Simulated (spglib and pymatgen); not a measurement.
CeVO4 in I4₁/amd

```cif
data_Ce4O16V4
_chemical_formula_sum 'Ce4 V4 O16'
_space_group_name_H-M_alt 'I41/amd :1'
_space_group_IT_number 141
_space_group_name_Hall 'I 4bw 2bw -1bw'
_cell_length_a 7.32454
_cell_length_b 7.32454
_cell_length_c 6.53617
_cell_angle_alpha 90.000
_cell_angle_beta 90.000
_cell_angle_gamma 90.000
loop_
_atom_site_label
_atom_site_type_symbol
_atom_site_symmetry_multiplicity
_atom_site_Wyckoff_symbol
_atom_site_fract_x
_atom_site_fract_y
_atom_site_fract_z
_atom_site_occupancy
Ce1 Ce 4 a 0.00000 0.00000 0.00000 1
V1 V 4 b 0.00000 0.00000 0.50000 1
O1 O 16 h 0.31822 0.00000 0.07123 1
```

Task: Decompose the zone-centre vibrations into irreducible representations and say which are IR or Raman active.

Result: Point group 4/mmm, 12 atoms in the primitive cell, 36 modes. Γ = 2A1g + A2g + 4B1g + B2g + 5Eg + A1u + 4A2u + B1u + 2B2u + 5Eu. Acoustic: A2u + Eu. IR active: 3A2u + 4Eu. Raman active: 2A1g + 4B1g + B2g + 5Eg. Silent: A2g + A1u + B1u + 2B2u. (Labels as in phonopy's character tables, standard setting.)

Structure: Materials Project mp-19214, relaxed with DFT. Analysis: spglib and pymatgen, 0.01 Å.
